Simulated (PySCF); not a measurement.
Level of theory: ωB97X-D3(BJ)/def2-TZVP // PBE0-D3(BJ)/def2-TZVP (PySCF). Isolated molecules, 0 K electronic values unless said otherwise. One relaxed conformer stands for a flexible species; it need not be the lowest. Excitations are Tamm–Dancoff values on a coarser integration grid. The basis has no diffuse functions, so Rydberg states are missing or too high.

Reference species (SMILES): `C(OC)C` (C–C–O–C torsion 72°) (neutral, multiplicity 1).

```json
{
 "HOMO": "-9.87 eV",
 "T1 excitation (TDA)": "7.78 eV",
 "HOMO–LUMO gap": "13.05 eV"
}
```

Changed species: `CC(C)O` (C–C–O–H torsion 53°).

Task: Give the shifts of the HOMO, T1 excitation (TDA) and HOMO–LUMO gap.

Result: the HOMO falls by 0.47 eV, to -10.34 eV; the T1 excitation (TDA) decreases by 0.58 eV, to 7.20 eV; the HOMO–LUMO gap goes up by 0.09 eV, to 13.14 eV.
